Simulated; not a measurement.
**3-layer 1T-GeClBr (AA) in a perpendicular field**

Aim: how the 3-layer 1T-GeClBr (AA) screens a field along its normal, and what the field does to its bands. A positive field points along +c.

Main program and level: unnamed code; plane-wave DFT, PBE-D3(BJ), built-in PAW.

## Step 1: Starting point

The cell holds 9 atoms: 3 Br, 3 Ge and 3 Cl. Its edges and angles: a = 3.164 Å, b = 3.164 Å, c = 59.753 Å, α = 90.0°, β = 90.0°, γ = 120.0°. Regions: layer 1: 1T-GeClBr, 3 atoms (1 Br, 1 Ge and 1 Cl); layer 2: 1T-GeClBr, 3 atoms (1 Br, 1 Ge and 1 Cl); layer 3: 1T-GeClBr, 3 atoms (1 Br, 1 Ge and 1 Cl). Vacuum lies along c.

## Step 2: Relaxing the slab

The starting cell is a guess, so the in-plane lattice and the atoms are relaxed first, with the slab cut off from its images along the normal.

Contents of input.yaml:

```yaml
crystal:
  lattice:
    - [3.16364, 0.0, 0.0]
    - [-1.58182, 2.7397926084, 0.0]
    - [0.0, 0.0, 59.7534816944]
  atoms:
    - { symbol: Br, position: [0.6666666667, 0.3333333333, 0.3798941812] }
    - { symbol: Ge, position: [0.0, 0.0, 0.4049045131] }
    - { symbol: Cl, position: [0.3333333333, 0.6666666667, 0.4248203314] }
    - { symbol: Br, position: [0.6666666667, 0.3333333333, 0.4775369248] }
    - { symbol: Ge, position: [0.0, 0.0, 0.5025472567] }
    - { symbol: Cl, position: [0.3333333333, 0.6666666667, 0.5224630752] }
    - { symbol: Br, position: [0.6666666667, 0.3333333333, 0.5751796686] }
    - { symbol: Ge, position: [0.0, 0.0, 0.6001900005] }
    - { symbol: Cl, position: [0.3333333333, 0.6666666667, 0.6201058188] }
  periodic: [true, true, false]
kpoints:
  mp_grid: { grid: [12, 12, 1] }
hamiltonian:
  xc: pbe
  dispersion: d3bj
scf:
  occupations: { method: fermi_dirac, width: 0.05 }
  convergence: { dr2_threshold: 1.0e-09 }
relax:
  f_tol: 0.004
  max_steps: 90
  cell: {}
output:
  write_potential: true
  write_density: true
  volumetric_format: npy
```

Run with:

```bash
$ dft run input.yaml --threads 4 --pin off --max-ram 6144MiB --backend cpu --events-out ev --progress --plain --runs-dir out
```

Numbers of over 12 decimals in the logs are rounded to 6 here.

What it wrote:

```text
Warning: relax.cell: scf.convergence.dr2_threshold = 1e-9 eV is looser than the 1.51747097099e-10 eV advised for a relaxation that steers and ends on the stress (1e-10 eV for each atom of the cell: 9, times the square of relax.cell.stress_2d_tol = 0.05 N/m over 24.4 Å (the atoms' height at the walk's start and 5 Å past either face), 2.053e-2 GPa, over a crystal's default 0.05). What an SCF threshold leaves in a stress goes as its square root, and in the free energy as the threshold itself, and one threshold admits the most on a small cell: [figures from the program's tests cut] Set scf.convergence.dr2_threshold to 1.51747097099e-10 eV or tighter. [rest of the remark cut]
Engine: dft, aarch64-unknown-linux-gnu
Pseudopotentials: kind: paw
Pseudopotential: Br, paw, valence charge 7, recommended cutoff 420 eV (normal), Br.paw
Pseudopotential: Ge, paw, valence charge 14, recommended cutoff 420 eV (normal), Ge.paw
Pseudopotential: Cl, paw, valence charge 7, recommended cutoff 420 eV (normal), Cl.paw
Functional definition: PBE
  parameter kappa = 0.804
  parameter beta = 0.066725
  exchange = pbe_x(kappa = kappa, mu = beta*pi^2/3)
  correlation = pbe_c(beta = beta)
Crystal: 9 atoms, lattice volume = 517.926 Å³
Basis set: ecut = 420 eV, 9991 PW (Γ), exchange–correlation on 48×48×800 points (8 copies of the dense FFT grid, shifted against one another)
Bands: 51, of which v1, the nominal top of the filled ones, is band 42 counted from 1 (41 counted from 0)
Symmetry: 6 space group operations
Space group: P3m1 (ITA 156), of the structure as read, at distance tolerance 8.0e-5 Å
k-points: 19 of 144 (time reversal used)
Non-local potential: Br, projectors of the file, l = 0: 2, l = 1: 2, l = 2: 2
Non-local potential: Ge, projectors of the file, l = 0: 2, l = 1: 2, l = 2: 3, l = 3: 1
Non-local potential: Cl, projectors of the file, l = 0: 2, l = 1: 2, l = 2: 2
PAW form: soft (Blöchl's): semilocal exchange-correlation on the pseudo side does not see the compensation charge
PAW one-centre angular grid: Br, 110 points (default); XC on 64 Gauss nodes
PAW one-centre angular grid: Ge, 590 points (default); XC on 64 Gauss nodes
PAW one-centre angular grid: Cl, 110 points (default); XC on 64 Gauss nodes
Initial density: superposition of atomic densities (neutral atoms: chi_scale 0, normalization atom), corrected by the library's trained network
Initial wavefunctions: pseudopotential atomic-orbital guess
Functional: x = pbe(κ = 0.804, μ = 0.219515), c = pbe(β = 0.066725)
SCF iter   1: F=—  HF=-24465.089808 eV  |F-HF|=—  |Δ(HF+E_count)|=         —  Δρ=3.91e-3  dr2=5.79e-1  ethr=1.77e-3  ⟨swp⟩=20.3  Hψ=7740  notcnv=0  defer=6
preconditioner: auto → LDOS  [insulator: Δε(μ)=0.166 eV  Ē_g=12.101 eV  σ=0.050 eV  W_gap=0.68  n_scr=38 (ndim 8)  ℏωp=11.8 eV  f_vac=0.700  D(μ)=0.42/eV (n_scr^D=6)  ε∞_Penn≈2.0  β→1.0]
SCF iter   2: F=—  HF=-24465.439987 eV  |F-HF|=—  |Δ(HF+E_count)|=   3.50e-1  Δρ=8.54e-3  dr2=3.07e0  ethr=6.89e-4  ⟨swp⟩=5.8  Hψ=2550  notcnv=0  defer=30  recentre
preconditioner: auto → Resta (q_TF=auto, 2.015 Å⁻¹)  ε∞=1.7  [insulator: Δε(μ)=0.593 eV  Ē_g=18.353 eV  σ=0.050 eV  W_gap=0.99  n_scr=38 (ndim 8)  ℏωp=15.0 eV  f_vac=0.700  D(μ)=0.01/eV (n_scr^D=0)  ε∞_Penn≈1.7  vacuum switching on, ρ_ref=2.4e-2 e/Å³  β→0.5]
SCF iter   3: F=—  HF=-24465.050220 eV  |F-HF|=—  |Δ(HF+E_count)|=   3.90e-1  Δρ=1.94e-3  dr2=4.83e-2  ethr=6.89e-4  ⟨swp⟩=5.9  Hψ=2470  notcnv=0  defer=30
SCF iter   4: F=—  HF=-24465.046023 eV  |F-HF|=—  |Δ(HF+E_count)|=   4.20e-3  Δρ=1.37e-3  dr2=1.47e-2  ethr=5.75e-5  ⟨swp⟩=3.9  Hψ=2089  notcnv=0  defer=31
SCF iter   5: F=—  HF=-24465.046789 eV  |F-HF|=—  |Δ(HF+E_count)|=   7.67e-4  Δρ=8.21e-4  dr2=1.10e-2  ethr=1.75e-5  ⟨swp⟩=2.5  Hψ=1217  notcnv=0  defer=31
SCF iter   6: F=—  HF=-24465.046951 eV  |F-HF|=—  |Δ(HF+E_count)|=   1.62e-4  Δρ=2.30e-4  dr2=1.21e-3  ethr=1.31e-5  ⟨swp⟩=3.2  Hψ=1406  notcnv=0  defer=31
SCF iter   7: F=—  HF=-24465.047004 eV  |F-HF|=—  |Δ(HF+E_count)|=   5.31e-5  Δρ=9.26e-5  dr2=1.07e-4  ethr=1.44e-6  ⟨swp⟩=3.5  Hψ=1953  notcnv=0  defer=31
SCF iter   8: F=—  HF=-24465.047038 eV  |F-HF|=—  |Δ(HF+E_count)|=   3.39e-5  Δρ=8.42e-5  dr2=4.30e-4  ethr=1.28e-7  ⟨swp⟩=3.5  Hψ=2082  notcnv=0  defer=30
SCF iter   9: F=—  HF=-24465.047001 eV  |F-HF|=—  |Δ(HF+E_count)|=   3.73e-5  Δρ=2.57e-5  dr2=1.68e-5  ethr=1.28e-7  ⟨swp⟩=2.4  Hψ=1225  notcnv=0  defer=30
SCF iter  10: F=—  HF=-24465.047052 eV  |F-HF|=—  |Δ(HF+E_count)|=   5.09e-5  Δρ=9.38e-6  dr2=1.26e-6  ethr=2.00e-8  ⟨swp⟩=3.1  Hψ=1662  notcnv=0  defer=30
SCF iter  11: F=—  HF=-24465.046820 eV  |F-HF|=—  |Δ(HF+E_count)|=   2.32e-4  Δρ=3.81e-6  dr2=8.59e-8  ethr=1.50e-9  ⟨swp⟩=2.9  Hψ=1828  notcnv=0  defer=30
SCF iter  12: F=—  HF=-24465.046820 eV  |F-HF|=—  |Δ(HF+E_count)|=   6.22e-8  Δρ=2.01e-6  dr2=1.65e-7  ethr=1.02e-10  ⟨swp⟩=3.0  Hψ=2065  notcnv=0  defer=30
SCF iter  13: F=—  HF=-24465.046820 eV  |F-HF|=—  |Δ(HF+E_count)|=   1.73e-8  Δρ=1.80e-6  dr2=2.05e-7  ethr=1.02e-10  ⟨swp⟩=2.9  Hψ=1497  notcnv=0  defer=30
SCF iter  14: F=—  HF=-24465.046820 eV  |F-HF|=—  |Δ(HF+E_count)|=   1.96e-8  Δρ=5.40e-7  dr2=3.98e-9  ethr=1.02e-10  ⟨swp⟩=2.4  Hψ=1230  notcnv=0  defer=30
SCF iter  15: F=—  HF=-24465.046820 eV  |F-HF|=—  |Δ(HF+E_count)|=   2.71e-9  Δρ=4.07e-7  dr2=4.64e-9  ethr=1.19e-12  ⟨swp⟩=13.5  Hψ=8937  notcnv=0
SCF iter  16: F=-24465.046820 eV  HF=-24465.046820 eV  |F-HF|=2.91e-11  |Δ(HF+E_count)|=  4.22e-10  Δρ=1.38e-7  dr2=9.57e-11  ethr=1.19e-12  ⟨swp⟩=9.7  Hψ=7358  notcnv=0
SCF 1 converged in 16 iterations: F = -24465.046820 eV  dr2 = 9.57e-11
  greatest PAW one-centre occupation: 0.999 electrons in one spin orbital (limit 2), on the Ge atom at site 7 (counted from 0), in its partial waves of l = 2
relax step   1: F+E_penalty+E_count = -24465.04681998 eV  Δ(F+E_penalty+E_count) = +0.000e0 eV  max|allowed force component| = 6.931e0 eV/Å  Δτ_max = 0.0000 Å  P = +126.330 N/m  Ω = 517.926 Å³  fix = [c, alpha, beta]  reactions: c +0.000 N/m  (16 SCF iters, accepted)
Crystal: 9 atoms, lattice volume = 569.541 Å³
Basis set: ecut = 420 eV, 11287 PW (Γ), exchange–correlation on 48×48×800 points (8 copies of the dense FFT grid, shifted against one another)
Initial density: handed on by an earlier stage of this run
Initial wavefunctions: those handed on with the density
iter 1 solved again at ethr=8.97e-4 eV; its pass at ethr=3.10e-3 eV (dr2=7.53e-1 eV) is discarded
SCF iter   1: F=—  HF=-24474.662919 eV  |F-HF|=—  |Δ(HF+E_count)|=         —  Δρ=6.51e-3  dr2=7.63e-1  ethr=8.97e-4  ⟨swp⟩=1.8  Hψ=6640  notcnv=0
[...]
relax step  11: F+E_penalty+E_count = -24480.63913047 eV  Δ(F+E_penalty+E_count) = -2.497e-1 eV  max|allowed force component| = 2.728e-3 eV/Å  Δτ_max = 0.0000 Å  P = +4.288 N/m  Ω = 744.418 Å³  fix = [c, alpha, beta]  reactions: c +0.000 N/m  stress off target by 4.29e0 N/m on what of the cell is left free  SCF on the basis re-selected at this cell (its energy is not comparable with the rows above)  (10 SCF iters)
relax step  12: F+E_penalty+E_count = -24480.72869608 eV  Δ(F+E_penalty+E_count) = -8.957e-2 eV  max|allowed force component| = 4.103e-2 eV/Å  Δτ_max = 0.1250 Å  P = +2.252 N/m  Ω = 771.254 Å³  energy of the carried Pulay correction = -7.991e-4 eV  fix = [c, alpha, beta]  reactions: c +0.000 N/m  (11 SCF iters, accepted)
relax step  13: F+E_penalty+E_count = -24480.76630980 eV  Δ(F+E_penalty+E_count) = -3.761e-2 eV  max|allowed force component| = 1.760e-2 eV/Å  Δτ_max = 0.1459 Å  P = +0.252 N/m  Ω = 802.135 Å³  energy of the carried Pulay correction = -2.198e-3 eV  fix = [c, alpha, beta]  reactions: c +0.000 N/m  (10 SCF iters, accepted)
relax step  14: F+E_penalty+E_count = -24480.76661168 eV  Δ(F+E_penalty+E_count) = -3.019e-4 eV  max|allowed force component| = 4.488e-3 eV/Å  Δτ_max = 0.0197 Å  P = +0.021 N/m  Ω = 805.850 Å³  energy of the carried Pulay correction = -2.410e-3 eV  fix = [c, alpha, beta]  reactions: c +0.000 N/m  (9 SCF iters, accepted)
relax step  15: F+E_penalty+E_count = -24480.76660289 eV  Δ(F+E_penalty+E_count) = +8.788e-6 eV  max|allowed force component| = 3.673e-3 eV/Å  Δτ_max = 0.0013 Å  P = -0.005 N/m  Ω = 806.039 Å³  energy of the carried Pulay correction = -2.421e-3 eV  fix = [c, alpha, beta]  reactions: c -0.000 N/m  (7 SCF iters, accepted)
iter 1 solved again at ethr=3.56e-7 eV; its pass at ethr=3.10e-3 eV (dr2=2.99e-4 eV) is discarded
SCF iter   1: F=—  HF=-24480.698746 eV  |F-HF|=—  |Δ(HF+E_count)|=         —  Δρ=5.88e-4  dr2=8.22e-5  ethr=3.56e-7  ⟨swp⟩=5.1  Hψ=8842  notcnv=0
preconditioner: auto → Resta (q_TF=auto, 1.872 Å⁻¹)  ε∞=2.0  [insulator: Δε(μ)=2.016 eV  Ē_g=9.398 eV  σ=0.050 eV  W_gap=1.00  n_scr=76 (ndim 8)  ℏωp=9.6 eV  f_vac=0.686  D(μ)=0.00/eV (n_scr^D=0)  ε∞_Penn≈2.0  vacuum switching on, ρ_ref=6.4e-3 e/Å³]
SCF iter   2: F=—  HF=-24480.747371 eV  |F-HF|=—  |Δ(HF+E_count)|=   4.86e-2  Δρ=2.95e-4  dr2=2.60e-5  ethr=9.79e-8  ⟨swp⟩=2.6  Hψ=1534  notcnv=0
SCF iter   3: F=—  HF=-24480.763914 eV  |F-HF|=—  |Δ(HF+E_count)|=   1.65e-2  Δρ=1.22e-4  dr2=8.60e-6  ethr=3.10e-8  ⟨swp⟩=2.9  Hψ=1713  notcnv=0
SCF iter   4: F=—  HF=-24480.767968 eV  |F-HF|=—  |Δ(HF+E_count)|=   4.05e-3  Δρ=2.75e-5  dr2=1.11e-5  ethr=1.02e-8  ⟨swp⟩=2.3  Hψ=1531  notcnv=0
SCF iter   5: F=—  HF=-24480.768178 eV  |F-HF|=—  |Δ(HF+E_count)|=   2.10e-4  Δρ=9.19e-6  dr2=1.13e-7  ethr=1.02e-8  ⟨swp⟩=2.0  Hψ=1185  notcnv=0
SCF iter   6: F=—  HF=-24480.768185 eV  |F-HF|=—  |Δ(HF+E_count)|=   7.09e-6  Δρ=2.20e-6  dr2=1.72e-8  ethr=1.35e-10  ⟨swp⟩=3.3  Hψ=1988  notcnv=0
SCF iter   7: F=—  HF=-24480.768191 eV  |F-HF|=—  |Δ(HF+E_count)|=   5.92e-6  Δρ=6.53e-7  dr2=1.73e-8  ethr=2.05e-11  ⟨swp⟩=2.3  Hψ=1473  notcnv=0
SCF iter   8: F=—  HF=-24480.768191 eV  |F-HF|=—  |Δ(HF+E_count)|=   2.00e-7  Δρ=2.82e-7  dr2=1.28e-9  ethr=2.05e-11  ⟨swp⟩=1.9  Hψ=1090  notcnv=0
SCF iter   9: F=-24480.768191 eV  HF=-24480.768191 eV  |F-HF|=1.68e-9  |Δ(HF+E_count)|=   1.14e-8  Δρ=5.64e-8  dr2=3.37e-11  ethr=1.19e-12  ⟨swp⟩=12.2  Hψ=7270  notcnv=0
SCF 16 converged in 9 iterations: F = -24480.768191 eV  dr2 = 3.37e-11
relax step  16: F+E_penalty+E_count = -24480.76819107 eV  Δ(F+E_penalty+E_count) = -1.588e-3 eV  max|allowed force component| = 3.642e-3 eV/Å  Δτ_max = 0.0000 Å  P = -0.024 N/m  Ω = 806.039 Å³  fix = [c, alpha, beta]  reactions: c -0.000 N/m  stress off target by 2.45e-2 N/m on what of the cell is left free  SCF on the basis re-selected at this cell (its energy is not comparable with the rows above)  (9 SCF iters)
basis re-selected at this cell: Δ(F+E_penalty+E_count) = -1.588e-3 eV, ΔP = -0.020 N/m vs the last step (what re-selecting the basis moved, of the pressure what is left beyond the Pulay correction that the steps carried, after the strain that the cell walked since its last selection, with what the two solves' SCF thresholds leave and, on support functions, any second-order correction that the steps lacked; it is no m [...]
WARN: The output density's exchange-correlation potential varies sharply where the density is thin. Do not read a vacuum level from v_tot or v_xc, or from such a field of the output density. On a cell that repeats whose density bears no net charge and no dipole along the vacuum's axis use v_es (v_loc + v_h of the components); under efield.dipole_correction with no amplitude use v_es + v_field, which holds any externa [...]
SCF converged after 9 iterations
Free energy (F): -24480.768191 eV
Harris-Foulkes:  -24480.768191 eV  (|F-HF|=1.68e-9)
Internal energy: -24480.768191 eV  (E = F + TS)
E sigma→0 (E₀):  -24480.768191 eV
Fermi energy:    -5.390443 eV
--- Per-component energies (eV) ---
  E_band       = -1564.876744
  E_kinetic    = 1203.795753
  E_local      = -434953.916085  (includes V_loc(G=0)·N_el)
  E_nonlocal   = 1530.692869
  E_hartree    = 216218.639486
  E_xc         = -1337.260855
  E_vxc        = -863.648930  (∫ρ·V_xc dr)
  E_paw        = -14752.960325  (= ΣΔE_a)
  E_vpaw       = -919.081114  (= ΣTr[D̂ρ^β])
  E_aug_tail   = 0.001255  (compensation charges beyond the density's cutoff)
  E_ewald      = 207612.026695
  E_disp       = -1.786984  (pairwise vdW)
  E_smearing   = -0.000000  (= −TS)
  E_closure    = -0.000000  (closes the sum)
  Σ components = -24480.768191   (vs F -24480.768191, Δ=0.00e0)
--- Forces (eV/Å), atoms counted from 1 ---
  atom   1  Br     0.00000000    -0.00000000     0.00298484
  atom   2  Ge     0.00000000    -0.00000000    -0.00364239
  atom   3  Cl    -0.00000000     0.00000000     0.00059488
  atom   4  Br     0.00000000    -0.00000000     0.00237874
  atom   5  Ge     0.00000000    -0.00000000    -0.00223408
  atom   6  Cl    -0.00000000     0.00000000    -0.00023480
  atom   7  Br     0.00000000    -0.00000000     0.00188530
  atom   8  Ge     0.00000000    -0.00000000    -0.00040252
  atom   9  Cl    -0.00000000     0.00000000    -0.00132916
  max |Σ_I F_I| component: 8.04e-7 eV/Å
--- 2D stress c σ (N/m, compression-positive) ---
       -0.024461       0.000000       0.000000
        0.000000      -0.024461       0.000000
        0.000000       0.000000      -0.000000
  P = ½ c Tr σ = -0.0245 N/m
--- Band table (eV; the first three rows and the last of 19) ---
  k-point 0: bands = [... 38 lower, -7.5887, -7.5887, -7.1655, -6.7617, -4.4726, -4.1631, -3.8703, -3.1897, ... 5 higher]
  k-point 1: bands = [... 38 lower, -7.6060, -7.3496, -6.9846, -6.6624, -4.2317, -3.9357, -3.6434, -3.2435, ... 5 higher]
  k-point 2: bands = [... 38 lower, -7.6584, -7.1161, -6.8192, -6.5306, -3.8769, -3.5714, -3.2755, -3.1516, ... 5 higher]
  k-point 18: bands = [... 38 lower, -8.0218, -7.1292, -6.8093, -6.4869, -2.8132, -2.6156, -2.4280, -2.2549, ... 5 higher]
--- Relaxed structure (14 steps of the walk, 14 accepted, 2 SCFs on fresh bases) ---
  F+E_penalty+E_count = -24480.76819107 eV   max|allowed force component| = 3.642e-3 eV/Å   (the final SCF, on the basis selected at the relaxed cell)
  cell:  # Å, volume = 806.0394 Å³
    - [3.946674, 0, 0]
    - [-1.973337, 3.417920, 0]
    - [0, 0, 59.7534816944]
  atoms:
    - { symbol: Br, position: [0.666667, 0.333333, 0.371195] }
    - { symbol: Ge, position: [0, 0, 0.398976] }
    - { symbol: Cl, position: [0.333333, 0.666667, 0.423062] }
    - { symbol: Br, position: [0.666667, 0.333333, 0.474354] }
    - { symbol: Ge, position: [0, 0, 0.502057] }
    - { symbol: Cl, position: [0.333333, 0.666667, 0.526119] }
    - { symbol: Br, position: [0.666667, 0.333333, 0.577405] }
    - { symbol: Ge, position: [0, 0, 0.605144] }
    - { symbol: Cl, position: [0.333333, 0.666667, 0.629328] }
```

Run time: 5.3 min. Hardware: 4 threads of Arm Neoverse V1, shared host; peak memory 1.5 GiB.

Relaxation path:

```csv
step,energy less that of the first step (eV),largest force component (eV/Å),volume (Å³)
1,0.0000,6.9311,517.93
2,-9.4865,3.8136,569.54
3,-13.3906,1.4582,623.66
4,-14.8049,0.5477,681.56
5,-15.3035,0.1886,739.25
6,-15.3374,0.1009,745.64
7,-15.3414,0.0427,744.66
8,-15.3424,0.0027,744.51
9,-15.3426,0.0020,744.29
10,-15.3426,0.0016,744.42
11*,-15.5923,0.0027,744.42
12,-15.6819,0.0410,771.25
13,-15.7195,0.0176,802.14
14,-15.7198,0.0045,805.85
15,-15.7198,0.0037,806.04
16*,-15.7214,0.0036,806.04
```

Relaxation steps marked * repeat the geometry before them on a plane-wave basis chosen anew for their cell, so energy and pressure can jump there.

The run keeps the 6 symmetry operations that it works with, so distortions that break them were not tested.

```csv
cell as run,before,after,change
a (Å),3.164,3.947,+24.8 %
b (Å),3.164,3.947,+24.8 %
```

The atoms that moved most (Å, along periodic axes as changes of fractional coordinates times the final cell, across vacuum about the mean position):

| atom | dx | dy | dz | length |
| --- | --- | --- | --- | --- |
| Cl9 | 0.000 | 0.000 | 0.551 | 0.551 |
| Br1 | 0.000 | 0.000 | -0.520 | 0.520 |
| Ge2 | 0.000 | 0.000 | -0.354 | 0.354 |
| Ge8 | 0.000 | 0.000 | 0.296 | 0.296 |
| Cl6 | 0.000 | 0.000 | 0.218 | 0.218 |
| Br4 | 0.000 | 0.000 | -0.190 | 0.190 |
| Br7 | 0.000 | 0.000 | 0.133 | 0.133 |
| Cl3 | 0.000 | 0.000 | -0.105 | 0.105 |

This step gave:

```
gap on the k-mesh : 2.014 eV
```

The lattice constant a goes from 3.164 to 3.947 Å.

(Part 1 of 3 ends here.)

[Logs are printed without paths, hosts, clocks, repeated set-up lines and the standing remarks that a program may print on its own settings, such as how far it seeks lower states.]

[Hosts, paths, dates, database ids (printed as entryN), source tags and the programs' standing remarks are cut or masked in the printed files.]

[Maps of the electrostatic potential energy from the program leave out the sawtooth potential of an applied field or a dipole correction, so their vacuum need not be flat; planar profiles and work functions include it.]
